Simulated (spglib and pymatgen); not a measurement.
Pm2Mg: a form to analyse

```
Pm2Mg
1.0
    6.67894    -1.90467     0.00000
    6.67894     1.90467     0.00000
   -2.18045     0.00000     7.32679
Pm Mg
4 2
Direct
  0.15126   0.15126   0.56960
  0.84874   0.84874   0.43040
  0.16023   0.16023   0.08617
  0.83977   0.83977   0.91383
  0.50463   0.50463   0.76372
  0.49537   0.49537   0.23628
```

Q: Give the reciprocal lattice vectors (with 2π) and the volume of the Brillouin zone.

A: rows in 1/Å:
```
 0.4704  -1.6494   0.1400
 0.4704   1.6494   0.1400
 0.0000   0.0000   0.8576
```

Zone volume 1.331 Å⁻³.

Q: How many irreducible k-points remain of a Γ-centred 12×12×6 mesh, with time reversal?

A: 242 of 864.

The structure is the DFT-relaxed one (GGA, GGA+U or r2SCAN) of Materials Project entry mp-1186484. Analysis: spglib and pymatgen, 0.01 Å.
